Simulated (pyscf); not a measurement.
9 silicon, germanium or tin steps of one kind (1,1-elimination, closed-shell): reaction energy in kcal/mol, from the separated reactants or the lowest minimum found. PySCF, gas phase, ωB97X-D3(BJ)/def2-SVP geometries. Functionals in def2-TZVP; the last column is ωB97M-D3(BJ)/def2-TZVP. Rows were drawn at random from the steps of this kind and element class whose saddle was verified and whose references are stable.

```
step                                                                                          PBE  B3LYP-D3(BJ)  PBE0-D3(BJ)  ωB97M-D3(BJ)
------------------------------------------------------------------------------------------  -----  ------------  -----------  ------------
`[Cl][SnH]([Cl])[Cl]` → `[ClH]` + `[Cl][Sn][Cl]` [singlet]                                   +5.0          +5.5        +10.7          +9.1
`[F][GeH]([F])[F]` -> `[FH]` + `[F][Ge][F]` [singlet]                                       +19.8         +20.4        +25.0         +21.6
`[NH2][SiH2][F]` -> `[NH2][Si][F]` [singlet] + `[H][H]`                                     +32.8         +34.5        +37.9         +34.3
`[Cl][SiH2][Cl]` → `[Cl][Si][Cl]` [singlet] + `[H][H]`                                      +34.6         +36.4        +40.4         +37.0
`[F][GeH2][F]` → `[F][Ge][F]` [singlet] + `[H][H]`                                           +7.2          +7.4        +13.5          +9.2
`[SiH2]=[S]` → `[Si]=[S]` [singlet] + `[H][H]`                                              +10.3         +10.4        +13.7          +9.4
`[NH]=[SiH2]` → `[NH]=[Si]` [singlet] + `[H][H]`                                             +5.0          +4.5         +7.5          +2.7
`[OH][Si]([OH])([OH])[C]([F])([F])[F]` → `[F][C][F]` [singlet] + `[OH][Si]([OH])([OH])[F]`  +19.8         +16.9        +22.6         +14.9
`[Cl][GeH]([Cl])[Cl]` -> `[ClH]` + `[Cl][Ge][Cl]` [singlet]                                 +22.0         +22.7        +28.8         +25.0
```

Differences from the last column (kcal/mol): PBE: mean -0.8, median -1.8, mean size 2.5, lower in 6 of 9; B3LYP-D3(BJ): mean -0.5, median -0.6, mean size 1.6, lower in 5 of 9; PBE0-D3(BJ): mean +4.1, median +3.8, mean size 4.1, lower in 0 of 9. PBE is closest for row 6 (0.9 kcal/mol apart) and farthest for row 8 (4.9 kcal/mol). PBE, r²SCAN and M06-2X carry no added dispersion term. The last column is a level with limits of its own. Elements up to Kr have no core potential and no relativistic terms here. Elements past Kr carry the def2 core potentials, without spin-orbit coupling.
